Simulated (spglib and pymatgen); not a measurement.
An unreduced description of a crystal follows.

```yaml
crystal:
  lattice:
    - [-8.01079, 7.55720, 2.09781]
    - [-5.53995, 1.55023, 7.58939]
    - [-2.84120, 4.72740, 6.44943]
  atoms:
    - { symbol: Ca, position: [0.80456, 0.47954, 0.34282] }
    - { symbol: Ca, position: [0.86410, 0.97954, 0.43164] }
    - { symbol: Ca, position: [0.36410, 0.97954, 0.78328] }
    - { symbol: Ca, position: [0.30456, 0.47954, 0.99118] }
    - { symbol: Mg, position: [0.69528, 0.47954, 0.83726] }
    - { symbol: Mg, position: [0.97338, 0.97954, 0.93720] }
    - { symbol: Mg, position: [0.47338, 0.97954, 0.05916] }
    - { symbol: Mg, position: [0.19528, 0.47954, 0.71530] }
    - { symbol: Pd, position: [0.06289, 0.47954, 0.53374] }
    - { symbol: Pd, position: [0.56289, 0.47954, 0.28360] }
    - { symbol: Pd, position: [0.10577, 0.97954, 0.49086] }
    - { symbol: Pd, position: [0.60577, 0.97954, 0.24072] }
```

**Question.** What is the symmetry of this crystal? Give space group, standard cell and sites.

**Answer.** Orthorhombic, point group mmm, Pearson symbol oP12; the primitive cell holds 12 atoms. Sites, in one of the equivalent choices of origin:

Space group Pnma (No. 62); a = 7.3259 Å, b = 4.3217 Å, c = 8.4862 Å, α = 90.00°, β = 90.00°, γ = 90.00°

| atom | site | symmetry | x | y | z |
|---|---|---|---|---|---|
| Ca | 4c | .m. | 0.0298 | 0.2500 | 0.6758 |
| Mg | 4c | .m. | 0.1391 | 0.2500 | 0.0610 |
| Pd | 4c | .m. | 0.2714 | 0.2500 | 0.3749 |

Coordinates from mp-1102662 of the Materials Project (computed, not measured). Analysis: spglib and pymatgen, 0.01 Å.
